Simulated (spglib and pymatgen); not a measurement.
A powder of Sc$_{4}$Mn$_{4}$Si$_{7}$ is tetragonal.

Simulated powder pattern, Cu Kα1, λ = 1.54056 Å (kinematic, ideal powder, no thermal factors, no anomalous dispersion; the 18 strongest lines at most, above 1 %, up to 2θ = 90°):

| 2θ (°) | I/Imax (%) |
|---|---|
| 9.47 | 25 |
| 13.41 | 12 |
| 21.28 | 17 |
| 27.01 | 14 |
| 28.69 | 10 |
| 38.26 | 100 |
| 38.57 | 35 |
| 41.01 | 88 |
| 41.02 | 43 |
| 44.46 | 24 |
| 45.57 | 30 |
| 46.65 | 18 |
| 52.81 | 14 |
| 61.19 | 11 |
| 64.47 | 19 |
| 64.70 | 22 |
| 77.93 | 14 |
| 81.90 | 15 |

Question: What lattice and cell parameters give these lines?

Answer: Centring I, a = 13.192 Å, b = 13.192 Å, c = 5.176 Å, α = 90.00°, β = 90.00°, γ = 90.00°. Lines: 9.47° (110), 13.41° (200), 21.28° (310), 27.01° (400), 28.69° (330), 38.26° (431)+(501), 38.57° (440), 41.01° (312), 41.02° (600), 44.46° (402), 45.57° (332), 46.65° (422), 52.81° (730), 61.19° (712)+(552), 64.47° (433)+(503), 64.70° (732), 77.93° (10 4 0), 81.90° (10 0 2)+(862). The structure behind the pattern has space group I4/mmm (No. 139); the lines alone need not fix it.

The structure is the DFT-relaxed one (GGA, GGA+U or r2SCAN) of Materials Project entry mp-1209006. By spglib and pymatgen, symprec 0.01 Å.
